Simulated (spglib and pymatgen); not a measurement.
A powder of La3MnFeS7 is hexagonal.

Simulated powder pattern, Cu Kα, λ = 1.54184 Å (kinematic, ideal powder, no thermal factors, no anomalous dispersion; the 18 strongest lines at most, above 1 %, up to 2θ = 90°):

```
2θ (°)  I/Imax (%)
------  ----------
17.76           27
22.75           30
24.88          100
26.55           35
29.58           17
30.46           14
33.71           40
34.46           23
34.99           36
35.96           43
36.47           23
39.50           37
40.16           32
47.06           15
47.63           16
49.37           26
49.72           16
71.35           14
```

Task: Index the lines and give the lattice centring and cell parameters.

Result: Centring P, a = 10.258 Å, b = 10.258 Å, c = 6.040 Å, α = 90.00°, β = 90.00°, γ = 120.00°. Lines: 17.76° (1 0 -1 1), 22.75° (1 1 -2 1), 24.88° (2 0 -2 1), 26.55° (2 1 -3 0)+(1 2 -3 0), 29.58° (0002), 30.46° (1 2 -3 1)+(2 1 -3 1), 33.71° (3 0 -3 1), 34.46° (1 1 -2 2), 34.99° (2 2 -4 0), 35.96° (2 0 -2 2), 36.47° (3 1 -4 0)+(1 3 -4 0), 39.50° (1 3 -4 1)+(3 1 -4 1), 40.16° (2 1 -3 2)+(1 2 -3 2), 47.06° (2 3 -5 1)+(3 2 -5 1), 47.63° (1 3 -4 2)+(3 1 -4 2), 49.37° (4 1 -5 1)+(1 4 -5 1), 49.72° (2 0 -2 3), 71.35° (1 6 -7 1)+(6 1 -7 1). The structure behind the pattern has space group P6₃ (No. 173); the lines alone need not fix it.

Structure: Materials Project mp-18484, relaxed with DFT. (spglib and pymatgen; tolerance 0.01 Å.)
